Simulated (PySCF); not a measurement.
Gas-phase reaction: 2 SiH4 → Si2H6 + H2

Method: PySCF energies plus ideal-gas RRHO corrections (1 bar). † marks an energy on the PBE0/def2-TZVP geometry and frequencies; other levels use their own. CCSD(T) freezes the core. 6-31G* has spherical d functions here. All species are closed-shell singlets. B3LYP is the form with VWN-RPA correlation. CCSD(T) isn't extrapolated to the basis-set limit; its ΔH°(298 K) is 28.6 kJ in def2-SVP and 17.2 kJ in def2-TZVPP. The harmonic model lacks anharmonicity and excited electronic states, which grow with temperature; levels with a mode under 35 cm⁻¹ are left out. Internal rotation in Si2H6 is treated as a harmonic vibration of one conformer, which makes the entropy rough.

ΔH° and ΔS° at 298 K: B3LYP/def2-TZVP† 22 kJ, -5 J/K; CCSD(T)/def2-SVP† 29 kJ, -5 J/K; HF/6-31G* 42 kJ, -7 J/K; HF/def2-TZVP† 44 kJ, -5 J/K; M06-2X/def2-TZVP† 13 kJ, -5 J/K; PBE/def2-TZVP† 4 kJ, -5 J/K.

Problem. With the heat capacities included, give log10 K (1 bar) at 1200, 1400, 1600, 1800, 2000 K from B3LYP/def2-TZVP†, CCSD(T)/def2-SVP†, HF/6-31G*, HF/def2-TZVP†, M06-2X/def2-TZVP†, PBE/def2-TZVP†.

Solution. 
```csv
T (K),B3LYP/def2-TZVP†,CCSD(T)/def2-SVP†,HF/6-31G*,HF/def2-TZVP†,M06-2X/def2-TZVP†,PBE/def2-TZVP†
1200,-0.6,-0.9,-1.5,-1.5,-0.2,0.2
1400,-0.4,-0.6,-1.2,-1.2,0.0,0.3
1600,-0.2,-0.4,-0.9,-0.9,0.1,0.4
1800,-0.1,-0.2,-0.7,-0.7,0.2,0.5
2000,0.1,-0.1,-0.5,-0.5,0.3,0.5
```
